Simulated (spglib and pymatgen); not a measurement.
Space group Cmcm (No. 63); a = 4.053 Å, b = 14.016 Å, c = 13.970 Å, α = β = γ = 90.00°

```tsv
atom	site	symmetry	x	y	z
Rb	4c	m2m	0.0000	0.1064	0.2500
Sm	8f	m..	0.0000	0.3656	0.0617
Cu	4c	m2m	0.0000	0.1648	0.7500
S	4a	2/m..	0.0000	0.0000	0.0000
S	4c	m2m	0.0000	0.4245	0.2500
S	8f	m..	0.0000	0.7401	0.1113
```

The cell is strained by -2 % along [001]; perpendicular directions and fractional coordinates are kept.

Q: What space group results, and how do the sites split?

A: Orthorhombic, point group mmm (order 8, from 8), Pearson symbol oS32. Sites in one of the equivalent settings:

Space group Cmcm (No. 63); a = 4.053 Å, b = 14.016 Å, c = 13.691 Å, α = 90.00°, β = 90.00°, γ = 90.00°

| atom | site | symmetry | x | y | z |
|---|---|---|---|---|---|
| Rb | 4c | m2m | 0.0000 | 0.1064 | 0.2500 |
| Sm | 8f | m.. | 0.0000 | 0.3656 | 0.0617 |
| Cu | 4c | m2m | 0.0000 | 0.1648 | 0.7500 |
| S | 4a | 2/m.. | 0.0000 | 0.0000 | 0.0000 |
| S | 4c | m2m | 0.0000 | 0.4245 | 0.2500 |
| S | 8f | m.. | 0.0000 | 0.7401 | 0.1113 |

Structure: Materials Project mp-10835, relaxed with DFT. Analysis: spglib and pymatgen, 0.01 Å.
